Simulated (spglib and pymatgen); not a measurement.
**Sc2Nb3Ge4: a form to analyse**

Sc2Nb3Ge4: orthorhombic, a = 6.8386 Å, b = 13.2957 Å, c = 7.0213 Å, α = 90.00°, β = 90.00°, γ = 90.00°.

Task: Give the spacings of the planes (332) and (-2 3 0) and the angle between them.

Result: d(332) = 1.755 Å, d(-2 3 0) = 2.707 Å, angle between normals 111.6°; both lie in the zone [-6 -4 15].

Task: Give the spacings of the planes (1 1 -2) and (123) and the angle between them.

Result: d(1 1 -2) = 3.040 Å, d(123) = 2.101 Å, angle between normals 124.6°; both lie in the zone [7 -5 1].

Task: Compute d for (-2 1 3) and (3 2 -1) and their interplanar angle.

Result: d(-2 1 3) = 1.911 Å, d(3 2 -1) = 2.061 Å, angle between normals 134.5°; both lie in the zone [-1 1 -1].

Structure: Materials Project mp-1200971, relaxed with DFT. (spglib and pymatgen; tolerance 0.01 Å.)
